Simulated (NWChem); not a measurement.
System: CH$_{5}$ClOSi$_{2}$; SMILES [SiH2]1OC[Si@@H]1Cl

```xyz
10

Cl     0.1739     2.2969    -0.2922
Si    -0.1190     0.4431     0.6244
C     -1.4479    -0.7163    -0.1830
O     -0.6662    -1.9300    -0.3109
Si     0.9817    -1.5034    -0.0761
H     -0.3179     0.6966     2.0947
H     -2.3496    -0.9120     0.4378
H     -1.7906    -0.3456    -1.1757
H      1.7829    -1.4465    -1.3511
H      1.6597    -2.4571     0.8695
```
Atoms are numbered in this order, from 1.

Computed with NWChem. Pople sets run with spherical d functions. Medium grid unless said otherwise, to which SCAN and Minnesota functionals are sensitive. Coordinates come from a PBE-D3(BJ)/def2-SVP optimisation. B3LYP is NWChem's, with the RPA form of VWN correlation.

Problem. Order these by “dipole (D)”, lowest first: revPBE/6-31G*; M06-2X/6-31G*; B3LYP/6-31G*.

Solution. revPBE/6-31G* (0.84), B3LYP/6-31G* (0.91), M06-2X/6-31G* (1.03)
